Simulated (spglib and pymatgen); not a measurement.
```yaml
crystal:
  lattice:
    - [0.00000, 5.45681, 5.45681]
    - [5.45681, 0.00000, 5.45681]
    - [5.45681, 5.45681, 0.00000]
  atoms:
    - { symbol: Cs, position: [0.75000, 0.75000, 0.75000] }
    - { symbol: Cs, position: [0.25000, 0.25000, 0.25000] }
    - { symbol: Na, position: [0.50000, 0.50000, 0.50000] }
    - { symbol: Y, position: [0.00000, 0.00000, 0.00000] }
    - { symbol: Cl, position: [0.75750, 0.24250, 0.24250] }
    - { symbol: Cl, position: [0.24250, 0.75750, 0.75750] }
    - { symbol: Cl, position: [0.24250, 0.75750, 0.24250] }
    - { symbol: Cl, position: [0.75750, 0.24250, 0.75750] }
    - { symbol: Cl, position: [0.24250, 0.24250, 0.75750] }
    - { symbol: Cl, position: [0.75750, 0.75750, 0.24250] }
```

**Question.** Give the reciprocal lattice vectors (with 2π) and the volume of the Brillouin zone.

**Answer.** rows in 1/Å:
```
-0.5757   0.5757   0.5757
 0.5757  -0.5757   0.5757
 0.5757   0.5757  -0.5757
```

Zone volume 0.7633 Å⁻³.

**Question.** How many irreducible k-points remain of a Γ-centred 4×4×4 mesh, with time reversal?

**Answer.** 8 of 64.

**Question.** Which high-symmetry points and path would a band plot use?

**Answer.** One answer among several that fit: the path of Hinuma et al. (seekpath, lattice type cF2): Γ–X, X–U, K–Γ, Γ–L, L–W, W–X.

```tsv
point	k1	k2	k3
Γ	0.0000	0.0000	0.0000
X	0.5000	0.0000	0.5000
U	0.6250	0.2500	0.6250
K	0.3750	0.3750	0.7500
L	0.5000	0.5000	0.5000
W	0.5000	0.2500	0.7500
```

Coordinates from mp-23120 of the Materials Project (computed, not measured). Analysis: spglib and pymatgen, 0.01 Å.
